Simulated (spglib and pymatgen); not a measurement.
Total pair distribution g(r) of the ideal crystal, all pairs weighted alike, broadened by a Gaussian of σ = 0.08 Å:

```
r (Å) | g(r)
      2.5 |  0.00
      2.6 |  0.03
      2.7 | ## 0.33
      2.8 | ######### 1.38
      2.9 | ###################### 3.43
      3.0 | ############################## 4.73
      3.1 | ##################### 3.32
      3.2 | ##### 0.76
      3.3 | ### 0.53
      3.4 | ############# 2.13
      3.5 | ############ 1.93
      3.6 | ### 0.47
      3.7 | ## 0.28
      3.8 | ## 0.30
      3.9 | ######## 1.20
      4.0 | ############# 2.02
      4.1 | ####### 1.11
      4.2 | ###### 0.89
      4.3 | ### 0.40
      4.4 |  0.04
      4.5 |  0.00
      4.6 |  0.00
      4.7 |  0.08
      4.8 | #### 0.65
      4.9 | ########## 1.56
      5.0 | ######### 1.45
      5.1 | ### 0.47
      5.2 | ## 0.32
      5.3 | ##### 0.75
      5.4 | #### 0.67
      5.5 | ###### 0.95
      5.6 | ################## 2.85
      5.7 | ###################### 3.41
      5.8 | ############# 2.03
      5.9 | ##### 0.75
      6.0 | ## 0.27
```

Task: To which candidate does the pair distribution belong?
A) In2Rh3S2, R-3m, hexagonal axes (No. 166), a = b = 5.6404 Å, c = 13.6099 Å, α = β = 90.00°, γ = 120.00°
B) Nd(SiRh)2, I4/mmm (No. 139), a = b = 4.0935 Å, c = 10.1255 Å, α = β = γ = 90.00°
C) Nd2InRh2, P4/mbm (No. 127), a = b = 7.5868 Å, c = 4.0034 Å, α = β = γ = 90.00°
D) NdRh3C, Pm-3m (No. 221), a = b = c = 4.2069 Å, α = β = γ = 90.00°

Result: C, Nd2InRh2, P4/mbm (No. 127), a = b = 7.5868 Å, c = 4.0034 Å, α = β = γ = 90.00°

Other candidates: Nd(SiRh)2, DFT-relaxed, Materials Project mp-3651; In2Rh3S2, DFT-relaxed, Materials Project mp-1077883; NdRh3C, DFT-relaxed, Materials Project mp-16287.

The structure is the DFT-relaxed one (GGA, GGA+U or r2SCAN) of Materials Project entry mp-646420. Analysis: spglib and pymatgen, 0.01 Å.
